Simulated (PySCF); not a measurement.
Gas-phase reaction: NH + 4 SiH3 ⇌ trisilylamine + SiH4

Computed with PySCF and rigid-rotor harmonic-oscillator thermochemistry at 1 bar. † marks an energy on the PBE0/def2-TZVP geometry and frequencies; other levels use their own. 6-31G* has spherical d functions here. Open shells (unrestricted): NH (multiplicity 3), SiH3 (multiplicity 2); the rest are closed-shell singlets. B3LYP is the form with VWN-RPA correlation. The harmonic model lacks anharmonicity and excited electronic states, which grow with temperature; levels with a mode under 35 cm⁻¹ are left out. Internal rotation in trisilylamine is treated as a harmonic vibration of one conformer, which makes the entropy rough.

ΔH° and ΔS° at 298 K: B3LYP/def2-TZVP† -1115 kJ, -478 J/K; HF/6-31G* -826 kJ, -487 J/K; HF/def2-TZVP† -853 kJ, -478 J/K; M06-2X/def2-TZVP† -1180 kJ, -478 J/K; PBE/def2-SVP -1113 kJ, -469 J/K.

**Question.** With the heat capacities included, give log10 K (1 bar) at 500, 800, 1200, 1400, 1800 K from B3LYP/def2-TZVP†, HF/6-31G*, HF/def2-TZVP†, M06-2X/def2-TZVP†, PBE/def2-SVP.

**Answer.** 
| T (K) | B3LYP/def2-TZVP† | HF/6-31G* | HF/def2-TZVP† | M06-2X/def2-TZVP† | PBE/def2-SVP |
|---|---|---|---|---|---|
| 500 | 91.5 | 60.7 | 64.1 | 98.3 | 91.7 |
| 800 | 47.8 | 28.4 | 30.7 | 52.1 | 48.2 |
| 1200 | 23.8 | 10.6 | 12.4 | 26.7 | 24.3 |
| 1400 | 17.0 | 5.6 | 7.3 | 19.5 | 17.5 |
| 1800 | 8.1 | -0.9 | 0.5 | 10.0 | 8.6 |
